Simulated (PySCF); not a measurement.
Gas-phase reaction: 2 GaCl + Cl2 + H2 = 2 GaHCl2

Energies from PySCF, thermal terms from the rigid-rotor harmonic-oscillator model, ideal gas at 1 bar. † marks an energy on the PBE0/def2-TZVP geometry and frequencies; other levels use their own. CCSD(T) freezes the core. 6-31G* has spherical d functions here. All species are closed-shell singlets. B3LYP is the form with VWN-RPA correlation. Ga: all electrons, no relativistic terms. GaHCl2: computed as isolated molecules; such fragments, hydroxides, amides, oligomers or adducts are transient or little studied in the gas. CCSD(T) isn't extrapolated to the basis-set limit; its ΔH°(298 K) is -448.0 kJ in def2-SVP and -425.0 kJ in def2-TZVPP. The harmonic model lacks anharmonicity and excited electronic states, which grow with temperature; levels with a mode under 35 cm⁻¹ are left out.

| level | ΔE electronic, kJ | ΔH°(298 K), kJ | ΔS°(298 K), J/K | ΔG°(1400 K), kJ |
|---|---|---|---|---|
| B3LYP/def2-TZVP† | -346 | -340 | -233 | -17 |
| CCSD(T)/def2-TZVPP† | -432 | -425 | -233 | -103 |
| HF/6-31G* | -442 | -435 | -236 | -108 |
| HF/def2-TZVP† | -437 | -430 | -233 | -108 |
| PBE0/def2-SVP† | -445 | -439 | -233 | -116 |
ΔH° is lowest at PBE0/def2-SVP† and highest at B3LYP/def2-TZVP†. No reference value is set beside these.
